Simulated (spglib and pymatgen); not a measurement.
Sc6Ga16Rh7: one structure

Here is the system:

```xyz
29
Lattice="0.0000 6.2415 6.2415 6.2415 0.0000 6.2415 6.2415 6.2415 0.0000" Properties=species:S:1:pos:R:3 pbc="T T T"
Sc     6.2415     6.2415     8.8473
Sc     6.2415     6.2415     3.6357
Sc     8.8473     6.2415     6.2415
Sc     3.6357     6.2415     6.2415
Sc     6.2415     8.8473     6.2415
Sc     6.2415     3.6357     6.2415
Ga     7.7571     7.7571    10.9674
Ga     4.7259     4.7259     1.5156
Ga     4.7259     1.5156     4.7259
Ga     7.7571    10.9674     7.7571
Ga    10.9674    10.9674    10.9674
Ga     1.5156     1.5156     1.5156
Ga     1.5156     4.7259     4.7259
Ga    10.9674     7.7571     7.7571
Ga     4.2410     4.2410     8.2420
Ga     8.2420     8.2420     4.2410
Ga     8.2420     4.2410     8.2420
Ga     4.2410     8.2420     4.2410
Ga     8.2420     8.2420     8.2420
Ga     4.2410     4.2410     4.2410
Ga     4.2410     8.2420     8.2420
Ga     8.2420     4.2410     4.2410
Rh     0.0000     0.0000     0.0000
Rh     3.1207     3.1207     0.0000
Rh     3.1207     3.1207     6.2415
Rh     0.0000     3.1207     3.1207
Rh     6.2415     3.1207     3.1207
Rh     3.1207     0.0000     3.1207
Rh     3.1207     6.2415     3.1207
```

Reduce this cell to its standard setting and name the space group.

Cubic, point group m-3m, Pearson symbol cF116; the primitive cell holds 29 atoms. Sites, in one of the equivalent choices of origin:

Space group Fm-3m (No. 225); a = b = c = 12.4830 Å, α = β = γ = 90.00°

```tsv
atom	site	symmetry	x	y	z
Sc	24e	4m.m	0.0000	0.0000	0.2913
Ga	32f	.3m	0.1214	0.1214	0.1214
Ga	32f	.3m	0.3397	0.3397	0.3397
Rh	4a	m-3m	0.0000	0.0000	0.0000
Rh	24d	m.mm	0.0000	0.2500	0.2500
```

Coordinates from mp-1193571 of the Materials Project (computed, not measured). Analysis: spglib and pymatgen, 0.01 Å.
